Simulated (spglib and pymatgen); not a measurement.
Space group Cmme (No. 67); a = 3.691 Å, b = 4.786 Å, c = 4.804 Å, α = 90.00°, β = 90.00°, γ = 90.00°

| atom | site | symmetry | x | y | z |
|---|---|---|---|---|---|
| Nb | 4g | mm2 | 0.0000 | 0.2500 | 0.2688 |
| H | 4a | 222 | 0.2500 | 0.0000 | 0.0000 |

### Question
List the strongest reflections for Cu Kα radiation (λ = 1.54184 Å).

### Answer
Simulated powder pattern, Cu Kα, λ = 1.54184 Å (kinematic, ideal powder, no thermal factors, no anomalous dispersion; the 30 strongest lines at most, above 1 %, up to 2θ = 90°):

```tsv
2θ (°)	I/Imax (%)	hkl
18.47	1.3	(001)
35.97	100	(111)
37.44	21	(002)
37.58	22	(020)
49.09	2.3	(112)
49.39	9.8	(200)
54.09	15	(022)
63.58	8.9	(202)
63.68	9.4	(220)
66.59	14	(113)
66.78	16	(131)
76.27	10	(222)
79.86	1.9	(004)
80.22	2.4	(040)
83.61	8.6	(311)
87.89	1.6	(114)
```

Coordinates from mp-1206371 of the Materials Project (computed, not measured). By spglib and pymatgen, symprec 0.01 Å.
